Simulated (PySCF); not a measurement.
Gas-phase reaction: C2F6 + C4H6 (butadiene) ⇌ 6 CHF

Energies from PySCF (xtb for GFN2), thermal terms from the rigid-rotor harmonic-oscillator model, ideal gas at 1 bar. † marks an energy on the PBE0/def2-TZVP geometry and frequencies; other levels use their own. MP2 freezes the core. All species are closed-shell singlets. B3LYP is the form with VWN-RPA correlation. CHF: computed as isolated molecules; such fragments, hydroxides, amides, oligomers or adducts are transient or little studied in the gas. MP2 isn't extrapolated to the basis-set limit; its ΔH°(298 K) is 2287.5 kJ in def2-SVP and 2238.8 kJ in def2-TZVPP. The harmonic model lacks anharmonicity and excited electronic states, which grow with temperature; levels with a mode under 35 cm⁻¹ are left out. Internal rotation in C2F6, C4H6 (butadiene) is treated as a harmonic vibration of one conformer, which makes the entropy rough.

```
level               ΔE electronic, kJ  ΔH°(298 K), kJ  ΔS°(298 K), J/K  ΔG°(1200 K), kJ
------------------  -----------------  --------------  ---------------  ---------------
B3LYP/def2-TZVP†                 2151            2070              731             1202
GFN2-xTB                         2264            2192              713             1350
HF/def2-TZVP†                    1976            1895              731             1027
M06-2X/def2-TZVP†                2228            2147              731             1279
MP2/def2-TZVPP†                  2319            2239              731             1370
PBE/def2-SVP                     2351            2272              727             1410
PBE/def2-TZVP†                   2253            2172              731             1303
PBE0/def2-TZVP                   2296            2215              731             1346
ωB97M-V/def2-TZVP†               2178            2097              731             1229
```
ΔH° is lowest at HF/def2-TZVP† and highest at PBE/def2-SVP. No reference value is set beside these.
